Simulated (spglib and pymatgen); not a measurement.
# AgTe₄Au structure problem

Space group P2/c (No. 13); a = 8.986 Å, b = 4.614 Å, c = 10.246 Å, α = γ = 90.00°, β = 123.88°

| atom | site | symmetry | x | y | z |
|---|---|---|---|---|---|
| Ag | 2f | 2 | 0.5000 | 0.5191 | 0.2500 |
| Te | 4g | 1 | 0.1943 | 0.6095 | 0.4565 |
| Te | 4g | 1 | 0.2946 | 0.0384 | 0.7935 |
| Au | 2a | -1 | 0.0000 | 0.0000 | 0.0000 |

Which reflections appear in the electron diffraction pattern down [111]?

one of each Friedel pair, out to 0.73 1/Å (kinematic intensities, thin crystal, no double diffraction; above 0.5 % of the strongest):

```
hkl      g (1/Å)  d (Å)  I (%)
-------  -------  -----  -----
0 1 -1     0.247  4.056    5.7
1 -1 0     0.255  3.924    4.1
3 -1 -2    0.398  2.511    0.8
3 1 -4     0.468  2.137    6.4
4 0 -4     0.477  2.097    100
1 -2 1     0.487  2.053    4.7
0 2 -2     0.493  2.028    2.0
4 -1 -3    0.498  2.008    4.1
1 2 -3     0.527  1.898     14
3 -2 -1    0.557  1.794    9.3
4 1 -5     0.573  1.745    0.5
5 -1 -4    0.605  1.653    0.7
4 -2 -2    0.625  1.601    1.3
3 2 -5     0.657  1.522    3.8
5 -2 -3    0.706  1.417    1.0
1 -3 2     0.729  1.372    5.8
```

Structure: Materials Project mp-3291, relaxed with DFT. (spglib and pymatgen; tolerance 0.01 Å.)
